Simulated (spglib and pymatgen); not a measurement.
Space group Immm (No. 71); a = 4.0411 Å, b = 6.5366 Å, c = 13.3879 Å, α = 90.00°, β = 90.00°, γ = 90.00°

```
atom  site  symmetry       x       y       z
----  ----  --------  ------  ------  ------
Sc      2d       mmm  0.0000  0.5000  0.0000
Sc      4i       mm2  0.0000  0.0000  0.1271
Cu      8l       m..  0.0000  0.1938  0.3281
Ge      4j       mm2  0.0000  0.5000  0.2159
Ge      4h       m2m  0.5000  0.1934  0.0000
```

Q: Decompose the zone-centre vibrations into irreducible representations and say which are IR or Raman active.

A: Point group mmm, 11 atoms in the primitive cell, 33 modes. Γ = 5Ag + 2B1g + 3B2g + 5B3g + Au + 6B1u + 6B2u + 5B3u. Acoustic: B1u + B2u + B3u. IR active: 5B1u + 5B2u + 4B3u. Raman active: 5Ag + 2B1g + 3B2g + 5B3g. Silent: Au. (Labels as in phonopy's character tables, standard setting.)

The structure is the DFT-relaxed one (GGA, GGA+U or r2SCAN) of Materials Project entry mp-1102311. Worked out with spglib and pymatgen to 0.01 Å.
